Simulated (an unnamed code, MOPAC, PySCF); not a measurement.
Isomers of C3H9N: 1 is CC(C)N, 2 is CN(C)C; one conformer of each (the lowest of an xTB search), B3LYP-D3(BJ)/def2-TZVP minima.
Isomer 1 (charge 0, multiplicity 1):
```xyz
13

C      1.2889    -0.4411     0.4085
C      0.0544    -0.1231    -0.4270
C     -0.5630     1.2183    -0.0219
N     -0.8766    -1.2547    -0.3457
H      1.7362    -1.3824     0.0892
H      2.0354     0.3503     0.3237
H      1.0213    -0.5334     1.4657
H      0.3621    -0.0541    -1.4758
H     -0.8735     1.1946     1.0268
H      0.1469     2.0403    -0.1443
H     -1.4435     1.4417    -0.6287
H     -1.1747    -1.3899     0.6158
H     -1.7138    -1.0664    -0.8862
```
Isomer 2 (charge 0, multiplicity 1):
```xyz
13

C     -0.654    -1.222     0.017
N      0.158    -0.094     0.433
C     -0.624     1.124     0.518
C      1.319     0.073    -0.420
H     -1.484    -1.358     0.712
H     -1.074    -1.096    -0.997
H     -0.053    -2.133     0.022
H     -1.042     1.433    -0.458
H     -0.001     1.939     0.890
H     -1.454     0.985     1.212
H      1.939     0.889    -0.045
H      1.051     0.300    -1.468
H      1.917    -0.840    -0.415
```

No zero-point or thermal terms.

Cores are frozen in the correlated methods. The state that PM7 reach isn't checked; PM7 holds dispersion and hydrogen-bond terms.

Programs: unnamed code; MOPAC for PM7 (differences of heats of formation); PySCF for the dispersion terms. Values without a source in brackets are computed.

| level | electronic energy of isomer 2 less that of isomer 1 (kJ/mol) |
|---|---|
| PM7 | 50.8 |
| HF/cc-pVDZ | 53.1 |
| SVWN5/def2-TZVPP | 53.6 |
| BLYP/def2-TZVPP | (withheld) |
| r2SCAN/def2-TZVPP | 58.4 |
| B97M-V/def2-TZVPP | 59.1 |
| PBE0-D4/def2-TZVPP | 57.9 |
| B2PLYP/def2-TZVPP | 56.4 |
| SCS-MP2/cc-pVTZ | 57.3 |

Question: Some entries are withheld; supply them.

Answer: 
- BLYP/def2-TZVPP, electronic energy of isomer 2 less that of isomer 1 (kJ/mol): 51.9
